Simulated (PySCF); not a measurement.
Gas-phase reaction: 2 (CH₃)₂NH ⇌ 2 HNC + 2 CH₃ + 3 H₂

Method: PySCF energies (xtb for GFN2) plus ideal-gas RRHO corrections (1 bar). † marks an energy on the PBE0/def2-TZVP geometry and frequencies; other levels use their own. CCSD(T) freezes the core. 6-31G* has spherical d functions here. Open shells (unrestricted): CH₃ (multiplicity 2); the rest are closed-shell singlets. GFN2 has no spin-polarisation term. B3LYP is the form with VWN-RPA correlation. CCSD(T) isn't extrapolated to the basis-set limit; its ΔH°(298 K) is 697.0 kJ in def2-SVP and 690.0 kJ in def2-TZVPP. The harmonic model lacks anharmonicity and excited electronic states, which grow with temperature; levels with a mode under 35 cm⁻¹ are left out. Internal rotation in (CH₃)₂NH is treated as a harmonic vibration of one conformer, which makes the entropy rough.

ΔH° and ΔS° at 298 K: B3LYP/6-31G* 743 kJ, 652 J/K; B3LYP/def2-TZVP† 668 kJ, 648 J/K; CCSD(T)/def2-TZVPP† 690 kJ, 648 J/K; GFN2-xTB 1154 kJ, 645 J/K.

**Question.** With the heat capacities included, give log10 K (1 bar) at 600, 1000, 1600, 1800, 2000 K from B3LYP/6-31G*, B3LYP/def2-TZVP†, CCSD(T)/def2-TZVPP†, GFN2-xTB.

**Answer.** 
```csv
T (K),B3LYP/6-31G*,B3LYP/def2-TZVP†,CCSD(T)/def2-TZVPP†,GFN2-xTB
600,-29.7,-23.4,-25.3,-65.9
1000,-2.8,0.8,-0.3,-24.8
1600,12.2,14.3,13.6,-1.8
1800,14.9,16.8,16.1,2.4
2000,17.1,18.7,18.1,5.7
```
